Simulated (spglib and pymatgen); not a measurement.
```
Zr5Ga3
1.0
    8.09000     0.00000     0.00000
   -4.04500     7.00615     0.00000
    0.00000     0.00000     5.76959
Zr Ga
10 6
Direct
  0.33333   0.66667   0.50000
  0.66667   0.33333   0.50000
  0.66667   0.33333   0.00000
  0.33333   0.66667   0.00000
  0.75733   0.00000   0.25000
  0.24267   0.00000   0.75000
  0.75733   0.75733   0.75000
  0.24267   0.24267   0.25000
  0.00000   0.75733   0.25000
  0.00000   0.24267   0.75000
  0.39248   0.00000   0.25000
  0.60752   0.00000   0.75000
  0.39248   0.39248   0.75000
  0.60752   0.60752   0.25000
  0.00000   0.39248   0.25000
  0.00000   0.60752   0.75000
```

Give the reciprocal lattice vectors (with 2π) and the volume of the Brillouin zone.

rows in 1/Å:
```
0.7767  0.4484  0.0000
0.0000  0.8968  0.0000
0.0000  0.0000  1.0890
```

Zone volume 0.7585 Å⁻³.

How many irreducible k-points remain of a Γ-centred 6×6×8 mesh, with time reversal?

35 of 288.

Give a standard band path and its points in this reciprocal basis.

This is not unique; one that fits is the path of Hinuma et al. (seekpath, lattice type hP2): Γ–M, M–K, K–Γ, Γ–A, A–L, L–H, H–A, L–M, H–K.

```tsv
point	k1	k2	k3
Γ	0.0000	0.0000	0.0000
M	0.5000	0.0000	0.0000
K	0.3333	0.3333	0.0000
A	0.0000	0.0000	0.5000
L	0.5000	0.0000	0.5000
H	0.3333	0.3333	0.5000
```

The structure is the DFT-relaxed one (GGA, GGA+U or r2SCAN) of Materials Project entry mp-1106169. Analysis: spglib and pymatgen, 0.01 Å.
